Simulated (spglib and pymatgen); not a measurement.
Space group R-3m, hexagonal axes (No. 166); a = b = 3.5263 Å, c = 18.2747 Å, α = β = 90.00°, γ = 120.00°

```tsv
atom	site	symmetry	x	y	z
Fe	3a	-3m	0.0000	0.0000	0.0000
Cl	6c	3m	0.0000	0.0000	0.2579
```

Q: Generate every atomic position in the conventional cell.

A: 9 atoms, in fractional coordinates:

```
atom       x       y       z
----  ------  ------  ------
Fe    0.0000  0.0000  0.0000
Fe    0.3333  0.6667  0.6667
Fe    0.6667  0.3333  0.3333
Cl    0.0000  0.0000  0.2579
Cl    0.0000  0.0000  0.7421
Cl    0.3333  0.6667  0.4088
Cl    0.3333  0.6667  0.9246
Cl    0.6667  0.3333  0.0754
Cl    0.6667  0.3333  0.5912
```

Structure: Materials Project mp-23229, relaxed with DFT. By spglib and pymatgen, symprec 0.01 Å.
